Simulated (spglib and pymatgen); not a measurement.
An unreduced description of a crystal follows.

```
CELL_PARAMETERS angstrom
    -12.47029     4.03716    -7.12895
      8.38623    -1.20918    13.24749
     -7.57795     7.44862    -8.50095
ATOMIC_POSITIONS crystal
  Cs 0.54735 0.85845 0.87996
  Cs 0.64915 0.06205 0.70396
  Cs 0.14915 0.06205 0.98176
  Cs 0.35255 0.46885 0.93856
  Cs 0.34395 0.45165 0.42996
  Cs 0.84395 0.45165 0.64536
  Cs 0.04735 0.85845 0.60216
  Cs 0.85255 0.46885 0.15396
  F  0.34985 0.46345 0.19296
  F  0.23855 0.74085 0.68226
  F  0.57215 0.90805 0.12306
  F  0.62435 0.01245 0.46086
  F  0.07215 0.90805 0.40866
  F  0.34665 0.45705 0.68976
  F  0.84985 0.46345 0.89416
  F  0.73855 0.74085 0.18226
  F  0.45795 0.17965 0.40166
  F  0.21165 0.76705 0.94526
  F  0.84665 0.45705 0.39096
  F  0.29165 0.76705 0.44546
  F  0.71165 0.76705 0.02546
  F  0.12435 0.01245 0.17526
  F  0.40485 0.15345 0.21866
  F  0.90485 0.15345 0.13846
  F  0.98485 0.15345 0.63866
  F  0.48485 0.15345 0.55846
  F  0.79165 0.76705 0.36526
  F  0.95795 0.17965 0.90166
  Mg 0.98155 0.72685 0.01806
  Mg 0.48155 0.72685 0.33246
  Mg 0.21495 0.19365 0.56586
  Mg 0.71495 0.19365 0.25146
  Mg 0.59825 0.96025 0.29196
  Mg 0.09825 0.96025 0.29196
```

Question: Reduce this cell to its standard setting and name the space group.

Answer: Orthorhombic, point group mmm, Pearson symbol oS68; the primitive cell holds 34 atoms. Sites, in one of the equivalent choices of origin:

Space group Cmce (No. 64); a = 6.1201 Å, b = 14.5258 Å, c = 13.6078 Å, α = β = γ = 90.00°

| atom | site | symmetry | x | y | z |
|---|---|---|---|---|---|
| Cs | 8f | m.. | 0.0000 | 0.2457 | 0.1077 |
| Cs | 8f | m.. | 0.0000 | 0.0509 | 0.3611 |
| Mg | 8f | m.. | 0.0000 | 0.3833 | 0.3428 |
| Mg | 4a | 2/m.. | 0.0000 | 0.0000 | 0.0000 |
| F | 16g | 1 | 0.2900 | 0.4034 | 0.0401 |
| F | 8f | m.. | 0.0000 | 0.0261 | 0.1428 |
| F | 8f | m.. | 0.0000 | 0.2516 | 0.3506 |
| F | 8e | .2. | 0.2500 | 0.3903 | 0.2500 |

Coordinates from mp-5476 of the Materials Project (computed, not measured). Analysis: spglib and pymatgen, 0.01 Å.
